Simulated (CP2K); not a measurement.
CP2K 2026.2, DFT, PBE, Gaussian and plane waves, DZVP-MOLOPT bases, GTH-PBE potentials: diamond-structure Si, atoms displaced (Si64), 64 atoms. Basis and mesh were picked for this test and aren't claimed converged.

```text
&GLOBAL
  PROJECT run
  RUN_TYPE ENERGY_FORCE
  PRINT_LEVEL LOW
  &TIMINGS
    THRESHOLD 0.005
  &END TIMINGS
&END GLOBAL
&FORCE_EVAL
  METHOD Quickstep
  &DFT
    BASIS_SET_FILE_NAME BASIS_MOLOPT
    POTENTIAL_FILE_NAME GTH_POTENTIALS
    &QS
      METHOD GPW
      EPS_DEFAULT 1.0E-12
    &END QS
    &MGRID
      CUTOFF 280
      REL_CUTOFF 50
    &END MGRID
    &XC
      &XC_FUNCTIONAL PBE
      &END XC_FUNCTIONAL
    &END XC
    &SCF
      SCF_GUESS ATOMIC
      EPS_SCF 1.0E-6
      MAX_SCF 25
      &OT
        MINIMIZER DIIS
        PRECONDITIONER FULL_SINGLE_INVERSE
      &END OT
      &OUTER_SCF
        MAX_SCF 12
        EPS_SCF 1.0E-6
      &END OUTER_SCF
    &END SCF
  &END DFT
  &SUBSYS
    &CELL
      A 10.86200000 0.00000000 0.00000000
      B 0.00000000 10.86200000 0.00000000
      C 0.00000000 0.00000000 10.86200000
    &END CELL
    &COORD
      SCALED
      Si 0.00138900 0.99637500 0.00003900
      Si 0.12930300 0.12369000 0.12989900
      Si 0.99792900 0.24770100 0.25118500
      Si 0.12500800 0.37514700 0.37695000
... (57 lines of coordinates left out) ...
      Si 0.87035900 0.62843300 0.87808100
      Si 0.74726900 0.75314400 0.49751000
      Si 0.87403600 0.87650800 0.62673100
    &END COORD
    &KIND Si
      ELEMENT Si
      BASIS_SET DZVP-MOLOPT-SR-GTH-q4
      POTENTIAL GTH-PBE-q4
    &END KIND
  &END SUBSYS
  &PRINT
    &FORCES ON
      NDIGITS 10
    &END FORCES
  &END PRINT
&END FORCE_EVAL
```

```bash
OMP_NUM_THREADS=16 mpirun -np 2 cp2k.psmp -i run.inp
```

The program reports basis functions: 832.

Machine: one whole node, Intel Xeon 6 (Granite Rapids), 96 cores on 1 socket, 2 hardware threads a core, 3 L3 cache groups, 3 NUMA nodes.

On 2 ranks × 16 threads this takes 15 s. Wall times, medians of two to five repeats, each run alone on the node (launch to exit). Processes are pinned to neighbouring cores unless said otherwise. The times hold for this build (conda-forge: MPICH, OpenMP, OpenBLAS, FFTW, ScaLAPACK, ELPA, COSMA, DBCSR on BLAS). Scratch files lie in a memory file system.

Question: What should be changed to get the same answer (within 1.0 meV/atom in energy, 10 meV/Å in forces (largest component)) sooner? Keep to 32 cores.

Answer: One answer among several that fit: going from 2 ranks × 16 threads to 16 ranks × 2 threads, one of the fastest of the measured ones that keep the result.

```diff
-OMP_NUM_THREADS=16 mpirun -np 2 cp2k.psmp -i run.inp
+OMP_NUM_THREADS=2 mpirun -np 16 cp2k.psmp -i run.inp
```

Time: 15 s to 11 s (1.4× as fast). The largest move is in FFTs and plane-wave array work (fft*, pw_*): 3.5 s to 1.5 s. These two results differ by: energy under 0.001 meV/atom, forces (largest component) under 0.001 meV/Å. Others tried: 32 ranks (11 s); 8 ranks × 4 threads (12 s); 4 ranks × 8 threads (13 s).
